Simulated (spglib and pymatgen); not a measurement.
```cif
data_Au4Eu4Ga4
_chemical_formula_sum 'Eu4 Ga4 Au4'
_space_group_name_H-M_alt 'C2/m'
_space_group_IT_number 12
_space_group_name_Hall '-C 2y'
_cell_length_a 10.64329
_cell_length_b 4.62250
_cell_length_c 7.58851
_cell_angle_alpha 90.000
_cell_angle_beta 133.018
_cell_angle_gamma 90.000
loop_
_atom_site_label
_atom_site_type_symbol
_atom_site_symmetry_multiplicity
_atom_site_Wyckoff_symbol
_atom_site_fract_x
_atom_site_fract_y
_atom_site_fract_z
_atom_site_occupancy
Eu1 Eu 4 i 0.04629 0.50000 0.30811 1
Ga1 Ga 4 i 0.15902 0.00000 0.10073 1
Au1 Au 4 i 0.17997 0.00000 0.73344 1
```

Task: What layers does a cut along (001) meet, and what is the surface unit cell?

Result: Surface mesh 4.622 Å × 5.802 Å, angle 113.5°, area 24.60 Å². The stacking repeats (up to a lateral shift) every 5.548 Å. Layers (atoms within 0.1 Å grouped), per mesh:

```json
[
 {"layer": "1", "height (Å)": "0.00", "atoms": "Eu", "gap to next (Å)": "0.23"},
 {"layer": "2", "height (Å)": "0.23", "atoms": "Au", "gap to next (Å)": "0.92"},
 {"layer": "3", "height (Å)": "1.15", "atoms": "Ga", "gap to next (Å)": "1.12"},
 {"layer": "4", "height (Å)": "2.27", "atoms": "Ga", "gap to next (Å)": "0.92"},
 {"layer": "5", "height (Å)": "3.19", "atoms": "Au", "gap to next (Å)": "0.23"},
 {"layer": "6", "height (Å)": "3.42", "atoms": "Eu", "gap to next (Å)": "2.13"}
]
```

The structure is the DFT-relaxed one (GGA, GGA+U or r2SCAN) of Materials Project entry mp-1225205. Worked out with spglib and pymatgen to 0.01 Å.
